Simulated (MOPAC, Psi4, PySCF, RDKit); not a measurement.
Conformational energy of SMILES c1ccc2c(-c3cc4sccc4s3)cccc2c1. Scanned: dihedral C4–C5–C6–S13; all other coordinates were relaxed at GFN2-xTB. Points at φ and −φ are mirror images. Heavy atoms are numbered in the order of the SMILES c1ccc2c(-c3cc4sccc4s3)cccc2c1, hydrogens after them in the order of the atoms that carry them; the mirror image has the same energies with the sign of each dihedral reversed.

- PM3, restricted, heats of formation // GFN2-xTB (MOPAC)
- MMFF94 // GFN2-xTB (RDKit)
- RHF/LANL2DZ = PySCF with restricted Hartree-Fock/LANL2DZ, with its core potentials past Ne // GFN2-xTB
- PBE-D3(BJ)/def2-SVP // GFN2-xTB (Psi4)

Energies relative to the lowest point of each profile, in kcal/mol:

| φ / ° | PM3 | MMFF94 | RHF/LANL2DZ |
|---|---|---|---|
| -160 | 2.7 | 7.9 | 3.6 |
| -120 | 0.1 | 0.8 | 0.4 |
| -100 | 0.0 | 0.0 | 0.1 |
| -60 | 0.6 | 2.2 | 0.8 |
| -40 | 1.5 | 6.3 | 2.8 |
| -20 | 3.3 | 12.1 | 6.3 |
| 40 | 1.5 | 6.3 | 2.8 |
| 60 | 0.6 | 2.2 | 0.8 |
| 100 | 0.0 | 0.0 | 0.1 |
| 140 | 0.8 | 3.1 | 1.1 |
| 160 | 2.7 | 7.9 | 3.6 |
| 180 | 5.4 | 14.4 | 7.7 |

Problem. Predict the corresponding PBE-D3(BJ)/def2-SVP column.

Solution. -160: 1.2; -120: 0.4; -100: 1.4; -60: 0.5; -40: 0.6; -20: 2.2; 40: 0.6; 60: 0.5; 100: 1.4; 140: 0.0; 160: 1.2; 180: 4.0 (kcal/mol).
